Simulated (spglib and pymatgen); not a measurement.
## HfFe₂ in P6₃/mmc

Space group P6₃/mmc (No. 194); a = b = 4.9758 Å, c = 8.0908 Å, α = β = 90.00°, γ = 120.00°

| atom | site | symmetry | x | y | z |
|---|---|---|---|---|---|
| Hf | 4f | 3m. | 0.3333 | 0.6667 | 0.0611 |
| Fe | 6h | mm2 | 0.3356 | 0.1678 | 0.2500 |
| Fe | 2a | -3m. | 0.0000 | 0.0000 | 0.0000 |

In the conventional cell, repeated periodically, the Fe atom at (0.3356, 0.1678, 0.2500) of the first cell is replaced by Sc; no atom relaxes.

Q: Give the symmetry of the changed crystal and its independent sites.

A: Orthorhombic, point group mm2 (order 4, from 24), Pearson symbol oS24. Geometry alone; nothing is said of energy. Sites in one of the equivalent settings:

Space group Amm2 (No. 38); a = 8.0908 Å, b = 4.9758 Å, c = 8.6183 Å, α = β = γ = 90.00°

```csv
atom,site,symmetry,x,y,z
Hf,4c,.m.,0.3111,0.0000,0.6667
Hf,4c,.m.,0.1889,0.0000,0.3333
Fe,4e,m..,0.5000,0.2483,0.4161
Fe,4d,m..,0.0000,0.2517,0.0839
Sc,2b,mm2,0.5000,0.5000,0.6678
Fe,2a,mm2,0.0000,0.0000,0.8322
Fe,4c,.m.,0.2500,0.0000,0.0000
```

Coordinates from mp-956096 of the Materials Project (computed, not measured). Analysis: spglib and pymatgen, 0.01 Å.
